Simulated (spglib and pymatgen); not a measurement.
A powder of ScNi₄Au is cubic.

Simulated powder pattern, Cu Kα, λ = 1.54184 Å (kinematic, ideal powder, no thermal factors, no anomalous dispersion; the 18 strongest lines at most, above 1 %, up to 2θ = 90°):

```tsv
2θ (°)	I/Imax (%)
22.76	24
26.33	22
37.59	46
44.39	100
46.48	26
59.53	5.9
61.24	9.7
67.83	16
72.57	30
80.23	20
84.73	5.1
86.22	5.1
```

**Question.** What lattice and cell parameters give these lines?

**Answer.** With 1/d² = (h² + k² + l²)/a², the values of sin²θ stand in the ratios 3 : 4 : 8 : 11 : 12 : 19 : 20 : 24 : 27 : 32 : 35 : 36. Centring F, a = b = c = 6.7685 Å, α = β = γ = 90.00°. Lines: 22.76° (111), 26.33° (200), 37.59° (220), 44.39° (311), 46.48° (222), 59.53° (331), 61.24° (420), 67.83° (422), 72.57° (511)+(333), 80.23° (440), 84.73° (531), 86.22° (442)+(600). The structure behind the pattern has space group F-43m (No. 216); the lines alone need not fix it.

Structure: Materials Project mp-1072255, relaxed with DFT. By spglib and pymatgen, symprec 0.01 Å.
